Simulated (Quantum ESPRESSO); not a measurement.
Cs3InF6, space group Fm-3m (No. 225):

```xyz
10
Lattice="0.0000 4.8588 4.8588 4.8588 0.0000 4.8588 4.8588 4.8588 0.0000" Properties=species:S:1:pos:R:3 pbc="T T T"
Cs     7.2882     7.2882     7.2882
Cs     2.4294     2.4294     2.4294
Cs     4.8588     4.8588     4.8588
In     0.0000     0.0000     0.0000
F      2.0805     4.8588     4.8588
F      7.6372     4.8588     4.8588
F      4.8588     2.0805     4.8588
F      4.8588     7.6372     4.8588
F      4.8588     4.8588     2.0805
F      4.8588     4.8588     7.6372
```
Geometry: a computed entry of the Materials Project; it was not checked against measured cells. It is Cs3InF6 in Fm-3m; whether this form has been observed was not checked. Stability against distortions was not tested. Forces on the atoms reach 0.22 eV/Å at this level.

| site | Wyckoff letter | site symmetry |
|---|---|---|
| Cs1 | c | -43m |
| Cs2 | b | m-3m |
| In | a | m-3m |
| F | e | 4mm |

Cores are frozen. Against all-electron runs on small test molecules, this scheme's |Vzz| missed by −6 to +4 % (−29 % in KF) on F.

### Question
Where does symmetry force the field gradient to vanish or to be axial, and what does the PAW reconstruction of the field gradient on a scalar-relativistic PBE ground state (a modified build of Quantum ESPRESSO, JTH datasets) give?

### Answer
| site | by symmetry | Vzz (a.u.) | η_Q |
|---|---|---|---|
| Cs1 | vanishes (cubic site) | 0 | – |
| Cs2 | vanishes (cubic site) | 0 | – |
| In | vanishes (cubic site) | 0 | – |
| F | axial, η = 0 (an axis of order 3 or more) | 0.662 | 0.00 |
